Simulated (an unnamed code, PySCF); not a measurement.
Dissociation curve of PH, triplet. Each curve is given relative to its own lowest point between 1.20 and 1.74 Å, where full CI is lowest.

```csv
R / Å,A,B,C,D
0.99,98.6,99.2,102.8,100.3
1.08,51.3,52.1,53.8,53.1
1.14,30.8,31.7,32.6,32.7
1.20,16.9,17.7,18.1,18.6
1.27,6.8,7.4,7.5,8.2
1.30,4.0,4.6,4.6,5.3
1.34,1.6,2.0,1.9,2.6
1.40,0.0,0.1,0.1,0.3
1.44,0.1,0.0,0.0,0.0
1.50,1.6,1.1,1.2,1.0
1.56,4.3,3.3,3.6,3.1
1.63,8.6,7.0,7.5,6.6
1.74,16.8,14.1,15.0,13.4
1.86,26.6,22.8,24.1,21.7
2.03,37.5,35.2,37.2,33.3
2.19,43.4,45.8,48.2,43.0
2.43,47.8,58.7,59.8,54.3
2.69,49.8,—,—,61.8
3.05,50.7,—,—,66.6
3.45,51.0,—,—,68.3
3.96,51.1,—,—,69.0
4.65,51.2,—,—,69.1
```

Energies in kcal/mol.

### Question
Match the curves with the methods FIC NEVPT4(SD) on CASSCF(6,5)/cc-pVTZ, frozen core (unnamed code); CCSD on ROHF/cc-pVTZ, frozen core (unnamed code); UHF/cc-pVTZ run with the unnamed code; PySCF with unrestricted M06-2X/6-31G*, spherical d.

### Answer
A is UHF; B is ROCCSD; C is UKS-M06-2X/6-31G*; D is NEVPT4(SD).

A dash means that the run gave no value there, or that the column was ended at a point which the program doubted or which failed a test of continuity chosen for this set; such a test can also cut sound points.

The unrestricted determinant behind UKS-M06-2X/6-31G* is spin-contaminated at 2.19 to 4.65 Å (<S²> up to 3.0, against 2.00 for a pure triplet). The unrestricted determinant behind UHF is spin-contaminated at 2.03 to 4.65 Å (<S²> up to 3.0, against 2.00 for a pure triplet). The T1 diagnostic of CCSD on the restricted reference of ROCCSD exceeds 0.045 at 2.19 to 2.69 Å.
